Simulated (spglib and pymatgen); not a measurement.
The cell below is in an arbitrary setting: basis, origin, orientation and order of atoms are not standard.

```yaml
crystal:
  lattice:
    - [11.31067, 0.21685, -7.68066]
    - [-4.83400, -3.70954, 5.98105]
    - [-2.03143, -3.27155, -1.01814]
  atoms:
    - { symbol: Ce, position: [0.50890, 0.62729, 0.40692] }
    - { symbol: Ce, position: [0.68444, 0.39060, 0.81915] }
    - { symbol: Ce, position: [0.09667, 0.39060, 0.23138] }
    - { symbol: In, position: [0.84498, 0.29945, 0.57084] }
    - { symbol: In, position: [0.34836, 0.05452, 0.31915] }
    - { symbol: In, position: [0.09667, 0.05452, 0.06746] }
    - { symbol: Ir, position: [0.09667, 0.80283, 0.81915] }
    - { symbol: Ir, position: [0.76334, 0.80283, 0.98582] }
    - { symbol: Ir, position: [0.43000, 0.80283, 0.65248] }
```

### Question
Reduce this cell to its standard setting and name the space group.

### Answer
Hexagonal, point group -6m2, Pearson symbol hP9; the primitive cell holds 9 atoms. Sites, in one of the equivalent choices of origin:

Space group P-62m (No. 189); a = b = 7.552 Å, c = 3.983 Å, α = β = 90.00°, γ = 120.00°

```json
[
 {"atom": "Ce", "site": "3f", "symmetry": "m2m", "x": "0.0000", "y": "0.5878", "z": "0.0000"},
 {"atom": "In", "site": "3g", "symmetry": "m2m", "x": "0.7483", "y": "0.7483", "z": "0.5000"},
 {"atom": "Ir", "site": "1a", "symmetry": "-62m", "x": "0.0000", "y": "0.0000", "z": "0.0000"},
 {"atom": "Ir", "site": "2d", "symmetry": "-6..", "x": "0.3333", "y": "0.6667", "z": "0.5000"}
]
```

Structure: Materials Project mp-20449, relaxed with DFT. Worked out with spglib and pymatgen to 0.01 Å.
